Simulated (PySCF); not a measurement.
Gas-phase reaction: HPO3 + PH3 → 2 PH2 + 3 O

Energies from PySCF, thermal terms from the rigid-rotor harmonic-oscillator model, ideal gas at 1 bar. † marks an energy on the PBE0/def2-TZVP geometry and frequencies; other levels use their own. CCSD(T) freezes the core. 6-31G* has spherical d functions here. Open shells (unrestricted): PH2 (multiplicity 2), O (multiplicity 3, electronic degeneracy 9); the rest are closed-shell singlets. Spin-orbit splitting is ignored; it lowers the true energy and changes the entropy of O. B3LYP is the form with VWN-RPA correlation. HPO3, PH2: computed as isolated molecules; such fragments, hydroxides, amides, oligomers or adducts are transient or little studied in the gas. CCSD(T) isn't extrapolated to the basis-set limit; its ΔH°(298 K) is 1423.5 kJ in def2-SVP and 1622.9 kJ in def2-TZVPP. The harmonic model lacks anharmonicity and excited electronic states, which grow with temperature; levels with a mode under 35 cm⁻¹ are left out. Internal rotation in HPO3 is treated as a harmonic vibration of one conformer, which makes the entropy rough.

ΔH° and ΔS° at 298 K: B3LYP/6-31G* 1535 kJ, 419 J/K; BLYP/def2-TZVP† 1693 kJ, 421 J/K; CCSD(T)/def2-TZVPP† 1623 kJ, 421 J/K.

Question: With the heat capacities included, give log10 K (1 bar) at 500, 600, 1200, 1400, 1600 K from B3LYP/6-31G*, BLYP/def2-TZVP†, CCSD(T)/def2-TZVPP†.

Answer: 
| T (K) | B3LYP/6-31G* | BLYP/def2-TZVP† | CCSD(T)/def2-TZVPP† |
|---|---|---|---|
| 500 | -138.3 | -154.7 | -147.4 |
| 600 | -111.5 | -125.1 | -119.0 |
| 1200 | -44.4 | -51.1 | -48.1 |
| 1400 | -34.8 | -40.5 | -38.0 |
| 1600 | -27.6 | -32.6 | -30.4 |
